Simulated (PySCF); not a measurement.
Gas-phase reaction: GaF₃ + 2 H → GaF + 2 HF

Method: PySCF energies (xtb for GFN2) plus ideal-gas RRHO corrections (1 bar). † marks an energy on the PBE0/def2-TZVP geometry and frequencies; other levels use their own. CCSD(T) freezes the core. 6-31G* has spherical d functions here. Open shells (unrestricted): H (multiplicity 2); the rest are closed-shell singlets. GFN2 has no spin-polarisation term. B3LYP is the form with VWN-RPA correlation. Ga: all electrons, no relativistic terms. CCSD(T) isn't extrapolated to the basis-set limit; its ΔH°(298 K) is -257.3 kJ in def2-SVP and -301.6 kJ in def2-TZVPP. The harmonic model lacks anharmonicity and excited electronic states, which grow with temperature; levels with a mode under 35 cm⁻¹ are left out.

ΔH° and ΔS° at 298 K: B3LYP/6-31G* -262 kJ, 53 J/K; B3LYP/def2-TZVP† -333 kJ, 53 J/K; CCSD(T)/def2-TZVPP† -302 kJ, 53 J/K; GFN2-xTB -379 kJ, 39 J/K; PBE/def2-SVP -257 kJ, 52 J/K.

Task: With the heat capacities included, give log10 K (1 bar) at 800, 1000, 1200, 2000, 2500 K from B3LYP/6-31G*, B3LYP/def2-TZVP†, CCSD(T)/def2-TZVPP†, GFN2-xTB, PBE/def2-SVP.

Result: 
| T (K) | B3LYP/6-31G* | B3LYP/def2-TZVP† | CCSD(T)/def2-TZVPP† | GFN2-xTB | PBE/def2-SVP |
|---|---|---|---|---|---|
| 800 | 19.5 | 24.2 | 22.1 | 26.3 | 19.1 |
| 1000 | 15.9 | 19.6 | 18.0 | 21.1 | 15.5 |
| 1200 | 13.4 | 16.5 | 15.2 | 17.7 | 13.1 |
| 2000 | 8.4 | 10.2 | 9.4 | 10.5 | 8.2 |
| 2500 | 6.8 | 8.3 | 7.6 | 8.3 | 6.6 |
